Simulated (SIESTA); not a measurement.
SIESTA 5.4.2, DFT, PBE, numerical atomic orbitals DZP, PseudoDojo PBE standard norm-conserving (rewritten from UPF to PSML): KNbCl6, supercell, atoms displaced (from the phase in space group 4, mp-675801) (Cl12K2Nb2), 16 atoms. Basis and mesh were picked for this test and aren't claimed converged.

```yaml
cell: 7.34, 10.35, 7.37 Å; 90, 90, 90°
distance_to_the_nearest_atom: 2.35 to 3.25 Å
task: scf
k mesh: 2×2×2
PAO.BasisSize: DZP
PAO.EnergyShift: 0.01 Ry
MeshCutoff: 300 Ry
ElectronicTemperature: 300 K
MaxSCFIterations: 200
SCF.DM.Tolerance: 0.0001
Diag.ParallelOverK: true
SolutionMethod: diagon (default)
Diag.Algorithm: Divide-and-Conquer (default)
SCF.H.Tolerance: 0.001 eV (default)
k-points: 8
basis_orbitals: 212
electrons: 128
real_space_mesh: 80×108×80
```

Settings of this run: SCF.Mixer.Method = Pulay, SCF.Mixer.Weight = 0.02, SCF.Mixer.History = 6, SCF.Mixer.Variant = stable, SCF.Mixer.Restart = 0, SCF.Mix = Hamiltonian; 2 ranks.

| iteration | FreeEng (eV) | dDmax | dHmax (eV) |
|---|---|---|---|
| 1 | -10357.177438 | 0.749139 | 26.039862 |
| 2 | -10360.587453 | 0.012856 | 24.682011 |
| 3 | -10375.140960 | 0.331801 | 13.316235 |
| 4 | -10373.056351 | 0.273866 | 18.991417 |
| 5 | -10390.622426 | 0.157145 | 5.212061 |
| 6 | -10390.071349 | 0.007833 | 6.044203 |
| 7 | -10378.314843 | 0.182767 | 14.075212 |
| 8 | -10380.547452 | 0.014850 | 12.929890 |
| 9 | -10392.270225 | 0.115789 | 0.310527 |
| 10 | -10392.221360 | 0.006242 | 0.876588 |
| 11 | -10392.142248 | 0.005402 | 1.396072 |
| 12 | -10392.222160 | 0.004894 | 0.969904 |
| 13 | -10392.279714 | 0.008920 | 0.181076 |
| 14 | -10392.271920 | 0.003361 | 0.419884 |
| 15 | -10392.282741 | 0.003402 | 0.063036 |
| 16 | -10392.282763 | 0.000175 | 0.062808 |
| 17 | -10392.282753 | 0.000573 | 0.061289 |
| 18 | -10392.282643 | 0.001515 | 0.050303 |
| 19 | -10392.282804 | 0.000707 | 0.009586 |
| 20 | -10392.282807 | 0.000041 | 0.008217 |
| 21 | -10392.282821 | 0.000157 | 0.011881 |
| 22 | -10392.282826 | 0.000042 | 0.012204 |
| 23 | -10392.282847 | 0.000230 | 0.000745 |
| 24 | -10392.282847 | 0.000003 | 0.000712 |

It converged after 24 SCF iterations.

Q: Which change of one setting makes this cycle converge in far fewer steps?

A: Several could match; the one computed here: SCF.Mixer.Weight = 0.25 (10 SCF iterations) or SCF.Mixer.Weight = 0.5 (12 SCF iterations), all else kept. The other changes of this size gave: SCF.Mixer.Weight = 0.15 (16); SCF.Mixer.Weight = 0.01 (32). The first change moves the result by: energy equal as printed, forces (largest component) 0.28 meV/Å, pressure under 0.001 GPa. Counts are of single runs.
